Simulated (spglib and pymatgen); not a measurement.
Space group P2₁/c (No. 14); a = 4.730 Å, b = 9.578 Å, c = 7.984 Å, α = 90.00°, β = 125.84°, γ = 90.00°

```tsv
atom	site	symmetry	x	y	z
Cu	2a	-1	0.0000	0.0000	0.0000
Ni	4e	1	0.1748	0.3744	0.1482
P	4e	1	0.6604	0.1763	0.1497
O	4e	1	0.3873	0.8888	0.0461
O	4e	1	0.7848	0.3274	0.1747
O	4e	1	0.0839	0.5824	0.1600
O	4e	1	0.2982	0.1758	0.1149
```

Task: Which lines does a powder of this crystal give with Cu Kα radiation (λ = 1.54184 Å)?

Result: Simulated powder pattern, Cu Kα, λ = 1.54184 Å (kinematic, ideal powder, no thermal factors, no anomalous dispersion; the 30 strongest lines at most, above 1 %, up to 2θ = 90°):

```
2θ (°)  d (Å)  I/Imax (%)       hkl
------  -----  ----------  --------
16.53   5.363          29     (011)
20.95   4.241          44  (-1 1 1)
23.10   3.850          18     (021)
23.19   3.835          28     (100)
23.39   3.804          40  (-1 0 2)
29.13   3.066         100     (012)
29.85   2.993          33     (120)
30.00   2.979          27  (-1 2 2)
31.24   2.863          11     (031)
33.42   2.682          18     (022)
33.87   2.646          84  (-1 3 1)
34.74   2.582         9.8     (111)
35.00   2.563          33  (-1 1 3)
37.56   2.395          18     (040)
38.05   2.365          49  (-2 0 2)
38.47   2.340          26     (121)
38.72   2.326          14  (-1 2 3)
39.24   2.296          22  (-2 1 2)
42.97   2.105          37     (013)
48.82   1.865          14  (-2 1 4)
49.63   1.837          15     (051)
50.12   1.820          15  (-2 3 3)
51.33   1.780          10     (220)
51.47   1.776          20  (-1 5 1)
55.76   1.649          16     (052)
58.45   1.579          10     (211)
60.91   1.521          18     (142)
61.49   1.508          12  (-1 1 5)
66.09   1.414          16  (-3 3 3)
69.35   1.355          11  (-3 2 5)
```

Structure: Materials Project mp-510642, relaxed with DFT. Worked out with spglib and pymatgen to 0.01 Å.
